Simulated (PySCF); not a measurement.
A series of substituents X on one scaffold: formyl-X. Isolated molecules, 0 K electronic values unless said otherwise. One relaxed conformer stands for each flexible species; it need not be the lowest. Strings in code marks are SMILES.

All values below come from B3LYP-D3(BJ)/def2-TZVP (PySCF). All candidates: neutral, multiplicity 1. B3LYP has the VWN-RPA correlation part, as in Gaussian. Delta-SCF ions had no search for a lower state. Excitations are Tamm–Dancoff values on a coarser integration grid. The basis has no diffuse functions, so Rydberg states are missing or too high.

| Quantity | Result |
|---|---|
| S1 excitation (TDA) | 5.78 eV |
| vertical ionisation energy (Delta-SCF) | 9.98 eV |
| HOMO–LUMO gap | 7.63 eV |

Question: Name which member has these values.
A) `CNC=O` (C–N–C–O torsion 0°)
B) `CCC=O` (C–C–C–O torsion 124°)
C) `O=CS` (O–C–S–H torsion 0°)
D) `N#CCC=O`

Answer: A, `CNC=O` (C–N–C–O torsion 0°). The others give `N#CCC=O`: 4.32 eV, 10.80 eV, 6.20 eV; `O=CS` (O–C–S–H torsion 0°): 4.64 eV, 10.44 eV, 6.45 eV; `CCC=O` (C–C–C–O torsion 124°): 4.29 eV, 9.89 eV, 6.17 eV
